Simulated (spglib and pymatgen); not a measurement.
## GeS2: one structure

Given:

```xyz
6
Lattice="3.4874 0.0000 0.0000 0.0000 3.4874 0.0000 0.0000 0.0000 11.3804" Properties=species:S:1:pos:R:3 pbc="T T T"
Ge     0.0000     0.0000     5.6902
Ge     1.7437     1.7437     0.0000
S      0.0000     1.7437     9.9754
S      0.0000     1.7437     4.2852
S      1.7437     0.0000     7.0952
S      1.7437     0.0000     1.4050
```

Task: Reduce this cell to its standard setting and name the space group.

Result: Tetragonal, point group 4/mmm, Pearson symbol tP6; the primitive cell holds 6 atoms. Sites, in one of the equivalent choices of origin:

Space group P4₂/nmc, origin choice 1 (No. 137); a = 3.4874 Å, b = 3.4874 Å, c = 11.3804 Å, α = 90.00°, β = 90.00°, γ = 90.00°

```
atom  site  symmetry       x       y       z
----  ----  --------  ------  ------  ------
Ge      2b      -4m2  0.0000  0.0000  0.5000
S       4d      2mm.  0.5000  0.0000  0.1235
```

Coordinates from mp-1071032 of the Materials Project (computed, not measured). By spglib and pymatgen, symprec 0.01 Å.
